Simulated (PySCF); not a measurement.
Gas-phase reaction: SiCl3 + F ⇌ SiCl3F

Computed with PySCF (xtb for GFN2) and rigid-rotor harmonic-oscillator thermochemistry at 1 bar. † marks an energy on the PBE0/def2-TZVP geometry and frequencies; other levels use their own. Open shells (unrestricted): SiCl3 (multiplicity 2), F (multiplicity 2, electronic degeneracy 6); the rest are closed-shell singlets. GFN2 has no spin-polarisation term. Spin-orbit splitting is ignored; it lowers the true energy and changes the entropy of F. The harmonic model lacks anharmonicity and excited electronic states, which grow with temperature; levels with a mode under 35 cm⁻¹ are left out.

ΔH° and ΔS° at 298 K: BLYP/def2-TZVP† -615 kJ, -149 J/K; GFN2-xTB -575 kJ, -144 J/K; M06-2X/def2-TZVP† -639 kJ, -149 J/K; ωB97M-V/def2-TZVP† -650 kJ, -149 J/K.

With the heat capacities included, give log10 K (1 bar) at 500, 1200, 1400, 1600, 2000 K from BLYP/def2-TZVP†, GFN2-xTB, M06-2X/def2-TZVP†, ωB97M-V/def2-TZVP†.


```json
[
 {"T (K)": "500", "BLYP/def2-TZVP†": "56.4", "GFN2-xTB": "52.5", "M06-2X/def2-TZVP†": "59.0", "ωB97M-V/def2-TZVP†": "60.1"},
 {"T (K)": "1200", "BLYP/def2-TZVP†": "18.9", "GFN2-xTB": "17.5", "M06-2X/def2-TZVP†": "20.0", "ωB97M-V/def2-TZVP†": "20.5"},
 {"T (K)": "1400", "BLYP/def2-TZVP†": "15.1", "GFN2-xTB": "13.9", "M06-2X/def2-TZVP†": "16.0", "ωB97M-V/def2-TZVP†": "16.4"},
 {"T (K)": "1600", "BLYP/def2-TZVP†": "12.3", "GFN2-xTB": "11.2", "M06-2X/def2-TZVP†": "13.1", "ωB97M-V/def2-TZVP†": "13.4"},
 {"T (K)": "2000", "BLYP/def2-TZVP†": "8.3", "GFN2-xTB": "7.5", "M06-2X/def2-TZVP†": "8.9", "ωB97M-V/def2-TZVP†": "9.2"}
]
```
